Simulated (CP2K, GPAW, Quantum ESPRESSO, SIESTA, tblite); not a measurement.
# Running P2_1/m (COD entry) LaCN2Cl, displaced supercell (120 atoms) with CP2K, part 2 of 2

How do the settings of CP2K change the result for P2_1/m (COD entry) LaCN2Cl, displaced supercell (120 atoms)? A plane-wave run serves as the yardstick.

Program: CP2K 2026.2; the method stands at each step. Banners, paths, timers and routine set-up lines are dropped from the logs unmarked, and long logs keep their key lines alone; longer cuts are marked.

So far. Step 2 (PBE, DZVP-MOLOPT-SR, 600/50 Ry, diagonalisation): Forces lie 5.7 % from the reference's. Step 3 (PBE, TZVP-MOLOPT (SR for La), 600/50 Ry …): Against the first run (5.7 %), the force difference from the reference is 2.2 %, with 2472 basis functions against 1872: the larger basis brings the forces nearer.

## 4. PBE, DZVP-MOLOPT-SR, 210/50 Ry, diagonalisation

Method: Kohn-Sham DFT, PBE, GTH-PBE pseudopotentials, Gaussian and plane waves, DZVP-MOLOPT-SR-GTH, diagonalisation.

File input.inp:

```
&GLOBAL
  PROJECT cell
  RUN_TYPE ENERGY_FORCE
  PRINT_LEVEL LOW
&END GLOBAL
&FORCE_EVAL
  METHOD QS
  STRESS_TENSOR ANALYTICAL
  &DFT
    BASIS_SET_FILE_NAME BASIS_MOLOPT
    BASIS_SET_FILE_NAME BASIS_MOLOPT_UCL
    POTENTIAL_FILE_NAME GTH_POTENTIALS
    &MGRID
      CUTOFF 210
      REL_CUTOFF 50
    &END MGRID
    &QS
      EPS_DEFAULT 1.0E-12
    &END QS
    &SCF
      SCF_GUESS ATOMIC
      EPS_SCF 5.0E-06
      MAX_SCF 200
      ADDED_MOS 15
      &DIAGONALIZATION
        ALGORITHM STANDARD
      &END DIAGONALIZATION
      &SMEAR ON
        METHOD FERMI_DIRAC
        ELECTRONIC_TEMPERATURE [K] 580
      &END SMEAR
      &MIXING
        METHOD BROYDEN_MIXING
        ALPHA 0.3
        NBROYDEN 12
      &END MIXING
      &PRINT
        &RESTART OFF
        &END RESTART
      &END PRINT
    &END SCF
    &XC
      &XC_FUNCTIONAL PBE
      &END XC_FUNCTIONAL
    &END XC
    &PRINT
      &MULLIKEN ON
      &END MULLIKEN
      &HIRSHFELD ON
        SHAPE_FUNCTION DENSITY
      &END HIRSHFELD
      &MO ON
        EIGENVALUES T
        OCCUPATION_NUMBERS T
        MO_INDEX_RANGE 373 396
        &EACH
          QS_SCF 0
        &END EACH
        ADD_LAST NUMERIC
      &END MO
    &END PRINT
  &END DFT
  &SUBSYS
    &CELL
      A 10.87402 0.00000 0.00000
      B 0.00000 12.33333 0.00000
      C -2.87075 0.00000 14.82419
    &END CELL
    &TOPOLOGY
      COORD_FILE_NAME structure.xyz
      COORD_FILE_FORMAT XYZ
    &END TOPOLOGY
    &KIND La
      BASIS_SET DZVP-MOLOPT-SR-GTH-q11
      POTENTIAL GTH-PBE-q11
    &END KIND
    &KIND C
      BASIS_SET DZVP-MOLOPT-SR-GTH-q4
      POTENTIAL GTH-PBE-q4
    &END KIND
    &KIND N
      BASIS_SET DZVP-MOLOPT-SR-GTH-q5
      POTENTIAL GTH-PBE-q5
    &END KIND
    &KIND Cl
      BASIS_SET DZVP-MOLOPT-SR-GTH-q7
      POTENTIAL GTH-PBE-q7
    &END KIND
  &END SUBSYS
  &PRINT
    &FORCES ON
    &END FORCES
    &STRESS_TENSOR ON
    &END STRESS_TENSOR
  &END PRINT
&END FORCE_EVAL
```

File structure.xyz:

```xyz
120

La 4.06660 1.05327 1.96569
La -0.10537 3.02882 5.48777
C 2.65776 1.00307 4.76094
C 1.37566 3.13020 2.66954
N 2.56396 3.04929 2.51967
N 1.40329 1.07584 4.94194
N 0.10849 3.12699 2.82178
N 3.86240 1.06375 4.54465
Cl 2.69990 3.10319 7.07914
Cl 1.34491 0.97705 0.37787
La 2.71044 1.04587 9.34265
La -1.51881 3.12909 12.94211
C 1.15378 1.07645 12.18193
C -0.06395 3.10640 10.05466
N 1.20294 3.08370 9.94481
N 0.00395 1.06326 12.36619
N -1.31378 3.07495 10.29762
N 2.45701 1.01775 12.03606
Cl 1.23676 3.12169 14.51896
Cl -0.08748 0.98075 7.70828
[... 96 atom lines left out ...]
N 4.12249 11.23998 10.28517
N 7.87599 9.27664 12.00226
Cl 6.69632 11.26785 14.48561
Cl 5.33929 9.20720 7.73645
```

Run with:

```console
> OMP_NUM_THREADS=1 mpirun -np 4 cp2k.psmp -i input.inp > output.txt
```

Numbers of over 12 decimals in the logs are rounded to 6 here.

What it wrote:

```text
CP2K| version string:                                       CP2K version 2026.2
 CP2K| Input file name                                                 input.inp
 GLOBAL| Basis set file name                                        BASIS_MOLOPT
 GLOBAL| Potential file name                                      GTH_POTENTIALS
[... lines left out ...]
 Number of electrons:                                                        768
[... lines left out ...]
  Step     Update method    Convergence         Total energy    Change
[... lines left out ...]
  *** SCF run converged in    14 steps ***
[... lines left out ...]
  Fermi energy:                                                 0.261338
  Total energy:                                             -1738.851744
  Total energy (extrapolated to T->0):                      -1738.851744
[... lines left out ...]
 MO| E(Fermi):            0.261338 a.u.          7.111356 eV
[... lines left out ...]
 ENERGY| Total FORCE_EVAL ( QS ) energy [hartree]          -1738.851404
[... lines left out ...]
 FORCES|      1  7.52782387E-03 -7.09222832E-03 -6.61220938E-03   1.22755508E-02
 FORCES|      2  1.55576738E-04  2.04682271E-02 -7.65925150E-03   2.18549001E-02
 FORCES|      3 -8.44749963E-02  1.83536097E-02  1.16644903E-02   8.72292401E-02
[...]
FORCES|    119  1.64727580E-03  2.93026241E-03  4.43115376E-03   5.56193123E-03
 FORCES|    120 -4.10254686E-04  1.90675609E-03  4.93445121E-05   1.95101578E-03
 FORCES| Sum     9.60404647E-03 -1.56484417E-02  1.22456670E-02
 FORCES| Total atomic force                                       2.20696125E-02
 STRESS| Analytical stress tensor [bar]
 STRESS|                        x                   y                   z
 STRESS|      x       -4.11605522221E+04   3.02796626099E+02   3.30791052804E+03
 STRESS|      y        3.02796626099E+02  -1.32738194563E+04  -2.00749402564E+02
 STRESS|      z        3.30791052804E+03  -2.00749402564E+02   6.89079069102E+03
 STRESS| 1/3 Trace                                            -1.58478603291E+04
```

Against the reference:

```yaml
r_m_s_force_component: 2.176 eV/Å
r_m_s_difference_of_force_components: 131.7 meV/Å
longest_difference_of_force_vectors: 537.8 meV/Å
force_difference_over_r_m_s_force: 6.208 %
slope_of_forces_against_the_reference_s: 1.024
correlation_of_force_components: 0.9984
spacing_of_highest_filled_and_lowest_empty_level: 3.156 eV
gap_difference: 0.2715 eV
pressure: -1.585 GPa
pressure_difference: 0.9085 GPa
energy_less_the_same_level_run_s: -1.087 meV/atom
r_m_s_force_difference_from_the_same_level_run: 44.79 meV/Å
```

This is a coarse setting, run to see what it loses.

Against the first run (5.7 %), the force difference from the reference is 6.2 %: the grid matters here.

The forces add up to 1.1 eV/Å instead of zero, usually a sign of too coarse a grid.

## 5. All runs compared

Differences are against the plane-wave reference, forces as r.m.s. over components; share is that over the reference's r.m.s. force, slope the least-squares factor from reference forces to these. Total energies of different programs have different zeros and aren't compared.

| run | Δ force, r.m.s. (meV/Å) | share (%) | slope | Δ pressure (GPa) | Δ gap (eV) | cores | CPU time | memory (GiB) |
| --- | --- | --- | --- | --- | --- | --- | --- | --- |
| reference | - | - | - | - | - | 4 | 74 min | 14 |
| CP2K PBE, DZVP-MOLOPT-SR, 600/50 Ry, diagonalisation | 120 | 5.67 | 1.024 | 0.874 | 0.271 | 4 | - | - |
| CP2K PBE, TZVP-MOLOPT (SR for La), 600/50 Ry, diagonalisation | 45.8 | 2.16 | 1.001 | 0.661 | 0.294 | 4 | - | - |
| CP2K PBE, DZVP-MOLOPT-SR, 210/50 Ry, diagonalisation (coarse) | 132 | 6.21 | 1.024 | 0.908 | 0.272 | 4 | - | - |

Rows marked coarse were listed beforehand as settings not expected to be converged; some can still land near the reference.

CPU time is summed over cores on a shared host, where runs went side by side, so it is rough. Memory under MPI is the largest rank's times the ranks.

Mean charges by element (e), by run and scheme:

| run | scheme | La | C | N | Cl |
| --- | --- | --- | --- | --- | --- |
| CP2K PBE, DZVP-MOLOPT-SR, 600/50 Ry, diagonalisation | Mulliken | +1.02 | +0.31 | -0.49 | -0.35 |
| CP2K PBE, DZVP-MOLOPT-SR, 600/50 Ry, diagonalisation | Hirshfeld | +0.49 | +0.13 | -0.27 | -0.07 |
| CP2K PBE, TZVP-MOLOPT (SR for La), 600/50 Ry, diagonalisation | Mulliken | +1.77 | +0.42 | -0.81 | -0.58 |
| CP2K PBE, TZVP-MOLOPT (SR for La), 600/50 Ry, diagonalisation | Hirshfeld | +0.49 | +0.13 | -0.27 | -0.08 |

Within one program, basis, potentials and functional, energies share a zero. Each run against its twin at the usual cutoff or grid and solver:

| run | twin | Δ energy (meV/atom) | Δ force, r.m.s. (meV/Å) |
| --- | --- | --- | --- |
| CP2K PBE, DZVP-MOLOPT-SR, 210/50 Ry, diagonalisation | DZVP-MOLOPT-SR, 600/50 Ry, diagonalisation | -1.09 | 44.8 |

## 6. What came out

```json
{
  "nearest in forces": "CP2K PBE, TZVP-MOLOPT (SR for La), 600/50 Ry, diagonalisation, 2.2 %"
}
```

What this shows: The PBE runs in local orbitals, coarse settings apart, differ by 2.2 % (CP2K PBE, TZVP-MOLOPT (SR for La), 600/50 Ry, diagonalisation) to 5.7 % (CP2K PBE, DZVP-MOLOPT-SR, 600/50 Ry, diagonalisation); basis, grid and potentials can all enter. Runs with settings chosen to be coarse differ by 6.2 % (CP2K PBE, DZVP-MOLOPT-SR, 210/50 Ry, diagonalisation), their programs' other errors included. At the same functional, gaps differ from the reference's 2.88 eV by between +0.27 and +0.29 eV. These are spacings on the run's k-points, which needn't hold the band edges. Charges hang on scheme and program or settings: among these rows the mean for La runs from +0.49 to +1.77 e. The reference's pressure holds the uncorrected Pulay stress of its 60 Ry basis, so small pressure differences, and their order, may be the reference's own error. The reference's stress is far from hydrostatic: its diagonal is -5.8, -1.9, 0.2 GPa, compression counted positive. The published positions, changed by the recipe (random displacements or longer bonds to H), lie far from the minimum at this level of theory. The reference's pressure of -2.5 GPa belongs to a cell and atoms that aren't relaxed at this level. The electronic-structure runs sample only Γ, in a cell whose shortest periodic width is 11 Å. Spin–orbit coupling is left out, which matters for the levels of the heavy elements.

[Also dropped from logs without a mark: logging warnings of Python, and SIESTA's first energy breakdown and zero terms.]

[Logs are printed without paths, hosts, clocks, repeated set-up lines and the standing remarks that a program may print on its own settings, such as how far it seeks lower states.]

[Hosts, paths, dates, database ids (printed as entryN), source tags and the programs' standing remarks are cut or masked in the printed files.]

[This study's Quantum ESPRESSO runs used version 7.5.]
